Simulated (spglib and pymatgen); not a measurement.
```cif
data_I6O22Yb2
_chemical_formula_sum 'Yb2 I6 O22'
_space_group_name_H-M_alt 'P-1'
_space_group_IT_number 2
_space_group_name_Hall '-P 1'
_cell_length_a 7.20614
_cell_length_b 7.47614
_cell_length_c 9.56656
_cell_angle_alpha 79.827
_cell_angle_beta 84.847
_cell_angle_gamma 69.692
loop_
_atom_site_label
_atom_site_type_symbol
_atom_site_symmetry_multiplicity
_atom_site_Wyckoff_symbol
_atom_site_fract_x
_atom_site_fract_y
_atom_site_fract_z
_atom_site_occupancy
Yb1 Yb 2 i 0.23150 0.65380 0.16420 1
I1 I 2 i 0.15750 0.25640 0.49200 1
I2 I 2 i 0.63200 0.14110 0.19800 1
I3 I 2 i 0.24390 0.38960 0.86390 1
O1 O 2 i 0.08150 0.49190 0.36060 1
O2 O 2 i 0.34390 0.29390 0.58440 1
O3 O 2 i 0.30680 0.10940 0.35580 1
O4 O 2 i 0.51720 0.39040 0.23220 1
O5 O 2 i 0.81420 0.19320 0.07010 1
O6 O 2 i 0.78960 0.04780 0.35740 1
O7 O 2 i 0.49860 0.77410 0.11690 1
O8 O 2 i 0.12260 0.21160 0.85900 1
O9 O 2 i 0.20430 0.41340 0.05220 1
O10 O 2 i 0.19660 0.74230 0.40910 1
O11 O 2 i 0.15280 0.98260 0.24000 1
```

Question: Compute the powder pattern for neutron radiation (λ = 1.5401 Å).

Answer: Simulated powder pattern, neutron, λ = 1.5401 Å (kinematic, ideal powder, no thermal factors, coherent scattering alone; the 30 strongest lines at most, above 1 %, up to 2θ = 90°):

```csv
2θ (°),d (Å),I/Imax (%),hkl
16.29,5.435,100,(111)
17.02,5.205,65,(0 -1 1)
25.94,3.430,38,(1 1 -2)
25.97,3.427,36,(021)
26.36,3.377,90,(200)
29.33,3.041,38,(013)
33.00,2.711,48,(2 2 -1)
34.88,2.569,62,(2 -1 1)
38.21,2.353,33,(004)
38.22,2.352,52,(132)
39.52,2.278,33,(321)+(1 3 -1)
40.00,2.252,47,(300)
40.42,2.229,34,(232)
41.70,2.163,50,(0 -2 3)
42.12,2.143,31,(3 2 -1)
43.39,2.083,59,(-2 1 3)
45.07,2.009,54,(2 -2 1)
45.37,1.997,35,(-1 3 1)
46.29,1.959,35,(204)
46.83,1.938,37,(2 3 -2)
47.29,1.920,36,(-1 3 2)
48.74,1.866,64,(2 1 -4)
51.10,1.785,50,(410)+(1 3 -3)
54.87,1.671,30,(431)+(401)
56.66,1.623,29,(423)
68.45,1.369,42,(425)+(4 -1 3)
73.67,1.285,32,(4 -2 2)
74.39,1.274,69,(-3 2 5)+(2 -4 2)
80.75,1.189,33,(631)
89.97,1.089,33,(2 -3 6)+(-1 6 1)
```

Coordinates from mp-1192937 of the Materials Project (computed, not measured). (spglib and pymatgen; tolerance 0.01 Å.)
